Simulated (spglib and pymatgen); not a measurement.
**YbWBrO₄ structure problem**

The cell below is in an arbitrary setting: basis, origin, orientation and order of atoms are not standard.

```
CELL_PARAMETERS angstrom
     -8.69247   -11.63769    -3.18836
      0.36042     4.85006     8.95871
     -4.59442    -0.65534    -4.73347
ATOMIC_POSITIONS crystal
  Br 0.98360 0.36454 0.85618
  Br 0.46840 0.07494 0.05398
  Br 0.46200 0.07454 0.58178
  Br 0.94680 0.78494 0.77958
  O  0.51350 0.57484 0.57718
  O  0.41690 0.57464 0.05858
  O  0.26730 0.29164 0.76698
  O  0.00110 0.33814 0.43408
  O  0.16210 0.09454 0.04838
  O  0.65950 0.46644 0.54158
  O  0.17090 0.71644 0.69158
  O  0.76830 0.05494 0.58738
  O  0.79920 0.20924 0.29298
  O  0.92930 0.81134 0.20168
  O  0.62170 0.71174 0.17588
  O  0.13120 0.94024 0.34278
  O  0.30870 0.43774 0.45988
  O  0.27090 0.68304 0.09418
  O  0.75950 0.43304 0.94418
  O  0.66310 0.85784 0.86878
  W  0.09630 0.88954 0.07718
  W  0.34580 0.49934 0.73118
  W  0.83410 0.25994 0.55858
  W  0.58460 0.65014 0.90458
  Yb 0.23400 0.97034 0.51928
  Yb 0.71680 0.72484 0.35088
  Yb 0.21360 0.42464 0.28488
  Yb 0.69640 0.17914 0.11648
```

Question: What is the symmetry of this crystal? Give space group, standard cell and sites.

Answer: Triclinic, point group -1, Pearson symbol aP28; the primitive cell holds 28 atoms. Sites, in one of the equivalent choices of origin:

Space group P-1 (No. 2); a = 6.629 Å, b = 7.306 Å, c = 11.823 Å, α = 75.12°, β = 76.19°, γ = 86.10°

```json
[
 {"atom": "Yb", "site": "2i", "symmetry": "1", "x": "0.0746", "y": "0.1044", "z": "0.2688"},
 {"atom": "Yb", "site": "2i", "symmetry": "1", "x": "0.3655", "y": "0.6501", "z": "0.2484"},
 {"atom": "W", "site": "2i", "symmetry": "1", "x": "0.5756", "y": "0.1852", "z": "0.1311"},
 {"atom": "W", "site": "2i", "symmetry": "1", "x": "0.1307", "y": "0.4246", "z": "0.6194"},
 {"atom": "Br", "site": "2i", "symmetry": "1", "x": "0.2609", "y": "0.0002", "z": "0.4968"},
 {"atom": "Br", "site": "2i", "symmetry": "1", "x": "0.7669", "y": "0.7102", "z": "0.0184"},
 {"atom": "O", "site": "2i", "symmetry": "1", "x": "0.3887", "y": "0.7366", "z": "0.0359"},
 {"atom": "O", "site": "2i", "symmetry": "1", "x": "0.8254", "y": "0.1345", "z": "0.1660"},
 {"atom": "O", "site": "2i", "symmetry": "1", "x": "0.4377", "y": "0.3583", "z": "0.2057"},
 {"atom": "O", "site": "2i", "symmetry": "1", "x": "0.5924", "y": "0.0198", "z": "0.8031"},
 {"atom": "O", "site": "2i", "symmetry": "1", "x": "0.3775", "y": "0.3630", "z": "0.6565"},
 {"atom": "O", "site": "2i", "symmetry": "1", "x": "0.0263", "y": "0.6083", "z": "0.6943"},
 {"atom": "O", "site": "2i", "symmetry": "1", "x": "0.1925", "y": "0.5001", "z": "0.4517"},
 {"atom": "O", "site": "2i", "symmetry": "1", "x": "0.0343", "y": "0.7831", "z": "0.3021"}
]
```

The structure is the DFT-relaxed one (GGA, GGA+U or r2SCAN) of Materials Project entry mp-1192841. (spglib and pymatgen; tolerance 0.01 Å.)
